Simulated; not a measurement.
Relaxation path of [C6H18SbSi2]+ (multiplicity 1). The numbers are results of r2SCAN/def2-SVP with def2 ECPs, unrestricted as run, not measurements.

```xyz
27

C     -1.9614     1.3970     0.5895
Si    -2.1735    -0.4123    -0.0288
C     -3.4298    -0.5925    -1.4220
C     -2.5417    -1.6129     1.4640
Sb     0.0476    -1.4475    -1.1018
Si     2.2253     0.1029    -0.2669
C      3.4627    -0.2158    -1.6723
C      2.6813    -0.6988     1.3954
C      1.7135     1.9113    -0.1607
H     -2.8713     1.8166     0.9625
H     -1.2173     1.4882     1.4324
H     -1.5788     2.0314    -0.2244
H     -3.6571    -1.5882    -1.6284
H     -3.0341    -0.0499    -2.3035
H     -4.3471    -0.1042    -1.2097
H     -1.7995    -1.4910     2.2207
H     -3.5089    -1.4114     1.8917
H     -2.4968    -2.5984     1.1020
H      3.1416     0.1963    -2.5958
H      3.5677    -1.3170    -1.8036
H      4.4140     0.1583    -1.4392
H      2.8501    -1.7428     1.3004
H      3.5738    -0.2460     1.7974
H      1.9092    -0.4948     2.1776
H      1.2851     2.2759    -1.0764
H      2.6317     2.5158    -0.0781
H      1.1138     2.1300     0.6781
```
Charge +1, spin multiplicity 1.

Energy above the end point at the optimiser's evaluations (trial steps that it rejected included):

```
evaluation | kcal/mol
        1 | ############################## 16.67
        4 | # 0.69
        6 | # 0.47
        9 | # 0.43
       12 | # 0.38
       14 | # 0.33
       17 |  0.21
       19 |  0.12
       22 |  0.04
       25 |  0.01
       27 |  0.00
       30 |  0.00
```

Distances along the way (Å):

```tsv
evaluation	Sb5–Si6	Si2–C4	C3–H13
1	2.80	1.95	1.04
6	2.66	1.87	1.10
12	2.66	1.88	1.10
18	2.66	1.87	1.10
24	2.65	1.88	1.10
30	2.65	1.88	1.10
```

Outcome: the intended bonds are there; very flat minimum (lowest mode 20 cm⁻¹; its symmetry is not resolved) (C2). With <S²> = 0.76, this M_S = 0 solution mixes singlet and triplet and is not a pure singlet. Spin–orbit coupling is left out, which matters for heavy atoms. At this level the state lies 3.97 kcal/mol above the end found at multiplicity 3.
